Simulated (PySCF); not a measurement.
Ge2H5, SMILES [GeH2][GeH3], multiplicity 2.

The structure is a stationary point at PBE-D3(BJ)/def2-TZVP. The isomer is the one that the SMILES or the coordinates give; other isomers of the formula were not compared.

Level of theory: PBE-D3(BJ)/def2-TZVP (PySCF 2.14.0).

Frequencies are harmonic and unscaled.

Computed harmonic wavenumbers and intensities:
```tsv
mode	ν (cm⁻¹)	IR (km/mol)	moving atoms (share of kinetic energy)
1	95	0.1	H 99 %
2	250	0.2	Ge 98 %
3	349	11.4	H 99 %
4	365	10.2	H 98 %
5	527	16.1	H 93 %
6	541	0.4	H 93 %
7	745	315.0	H 97 %
8	821	17.1	H 98 %
9	843	26.1	H 99 %
10	847	33.5	H 99 %
11	2012	100.8	H 99 %
12	2046	82.4	H 99 %
13	2047	96.9	H 98 %
14	2084	81.5	H 99 %
15	2095	120.5	H 98 %
```
